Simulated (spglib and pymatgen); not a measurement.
PdSCl structure problem

```cif
data_Cl12Pd12S12
_chemical_formula_sum 'Pd12 S12 Cl12'
_space_group_name_H-M_alt 'P21/m'
_space_group_IT_number 11
_space_group_name_Hall '-P 2yb'
_cell_length_a 7.80341
_cell_length_b 11.99313
_cell_length_c 9.39683
_cell_angle_alpha 90.000
_cell_angle_beta 109.954
_cell_angle_gamma 90.000
loop_
_atom_site_label
_atom_site_type_symbol
_atom_site_symmetry_multiplicity
_atom_site_Wyckoff_symbol
_atom_site_fract_x
_atom_site_fract_y
_atom_site_fract_z
_atom_site_occupancy
Pd1 Pd 4 f 0.11160 0.12870 0.10200 1
Pd2 Pd 4 f 0.41030 0.12730 0.44280 1
Pd3 Pd 2 e 0.85640 0.25000 0.20990 1
Pd4 Pd 2 e 0.15690 0.25000 0.55110 1
S1 S 4 f 0.03660 0.62290 0.60060 1
S2 S 4 f 0.14740 0.03290 0.31960 1
S3 S 4 f 0.41680 0.16150 0.20550 1
Cl1 Cl 4 f 0.36190 0.10480 0.67950 1
Cl2 Cl 2 e 0.66470 0.25000 0.54980 1
Cl3 Cl 4 f 0.78720 0.10470 0.02490 1
Cl4 Cl 2 e 0.09460 0.25000 0.89500 1
```

**Question.** Compute the powder pattern for Mo Kα radiation (λ = 0.71073 Å).

**Answer.** Simulated powder pattern, Mo Kα, λ = 0.71073 Å (kinematic, ideal powder, no thermal factors, no anomalous dispersion; the 30 strongest lines at most, above 1 %, up to 2θ = 45°):

```
2θ (°)  d (Å)  I/Imax (%)                hkl
------  -----  ----------  -----------------
4.61    8.833          24              (001)
5.55    7.335          17              (100)
5.73    7.112         100              (011)
5.89    6.922          58           (-1 0 1)
6.51    6.257          48              (110)
6.80    5.996          65     (-1 1 1)+(020)
8.35    4.883          19              (101)
9.84    4.144          15              (012)
12.27   3.325          25           (-2 1 2)
12.77   3.196          17              (112)
13.62   2.998          23     (040)+(-1 3 2)
14.65   2.788          15           (-2 3 1)
14.84   2.751          35           (-1 4 1)
15.06   2.711          17              (221)
15.46   2.643          13              (023)
16.46   2.482          16           (-3 1 2)
16.89   2.420          23              (231)
17.06   2.396          17              (310)
17.24   2.371          37              (033)
17.75   2.303          14           (-1 1 4)
18.04   2.266          21  (-2 4 2)+(-3 1 3)
18.06   2.264          17     (-2 0 4)+(320)
19.17   2.135          13              (241)
21.48   1.907          14           (-4 1 1)
21.76   1.883          17              (251)
22.03   1.860          17              (053)
22.17   1.848          14           (-1 4 4)
23.30   1.760          12              (341)
24.75   1.658          13              (204)
27.43   1.499          12           (-4 4 4)
```

Structure: Materials Project mp-30099, relaxed with DFT. By spglib and pymatgen, symprec 0.01 Å.
